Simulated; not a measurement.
**Parameter sweep on I (Pm-3m, 1 atom in the cell)**

```cif
data_I
_chemical_formula_sum 'I1'
_space_group_name_H-M_alt 'P 1'
_space_group_IT_number 1
_cell_length_a 3.40023
_cell_length_b 3.40023
_cell_length_c 3.40023
_cell_angle_alpha 90.000
_cell_angle_beta 90.000
_cell_angle_gamma 90.000
loop_
_space_group_symop_operation_xyz
  'x, y, z'
loop_
_atom_site_label
_atom_site_type_symbol
_atom_site_fract_x
_atom_site_fract_y
_atom_site_fract_z
_atom_site_occupancy
I1 I 0.00000 0.00000 0.00000 1
```

Base run A: the program with PBE, self-consistent single point.

Its settings: basis.ecutwfc = 420 eV; kpoints.mp_grid.grid = 8 8 8; hamiltonian.xc = pbe; hamiltonian.pseudopotentials = {kind: paw} (the program's default PAW files); scf.occupations.method = cold; scf.occupations.width = 0.136 eV.

The starting cell was generated: these elements placed on a structure prototype, without a prior relaxation; it need not be a known phase or ordering of this composition. The program's pressure includes its estimate of the finite-basis (Pulay) stress.

ΔF is the free energy per atom less that of run A. 

Run A gave: pressure (GPa) 1.41; TS (meV/atom) 0.2; k-points 35.

Runs:
- B: kpoints.mp_grid.grid, scf.occupations.width = 5 5 5, 0.03 eV
- C: kpoints.mp_grid.grid, scf.occupations.width = 5 5 5, 0.1 eV
- D: kpoints.mp_grid.grid, scf.occupations.width = 5 5 5, 0.3 eV
- E: kpoints.mp_grid.grid, scf.occupations.width = 7 7 7, 0.03 eV
- F: kpoints.mp_grid.grid, scf.occupations.width = 7 7 7, 0.1 eV
- G: kpoints.mp_grid.grid, scf.occupations.width = 7 7 7, 0.3 eV
- H: kpoints.mp_grid.grid, scf.occupations.width = 8 8 8, 0.03 eV
- I: kpoints.mp_grid.grid, scf.occupations.width = 8 8 8, 0.1 eV
- J: kpoints.mp_grid.grid, scf.occupations.width = 8 8 8, 0.3 eV
- K: kpoints.mp_grid.grid, scf.occupations.width = 9 9 9, 0.03 eV
- L: kpoints.mp_grid.grid, scf.occupations.width = 9 9 9, 0.1 eV
- M: kpoints.mp_grid.grid, scf.occupations.width = 9 9 9, 0.3 eV

What does run J change against A?

The free energy rises by 1.3 meV/atom and the pressure hardly changes (1.41 to 1.39 GPa).

```csv
run,ΔF (meV/atom),pressure (GPa),TS (meV/atom),k-points
A,0.00,1.41,0.2,35
B,-171.8,0.46,0.4,10
C,-172.7,0.46,1.3,10
D,-178.5,0.52,14.5,10
E,-19.1,1.34,-0.6,20
F,-18.2,1.34,-0.6,20
G,-17.2,1.25,-9.2,20
H,-0.26,1.39,0.4,35
I,-0.03,1.40,-0.5,35
J,1.30,1.39,-2.6,35
K,-0.37,1.39,0.2,35
L,0.82,1.39,-3.0,35
M,0.59,1.46,6.1,35
```

Keys are those of the program.
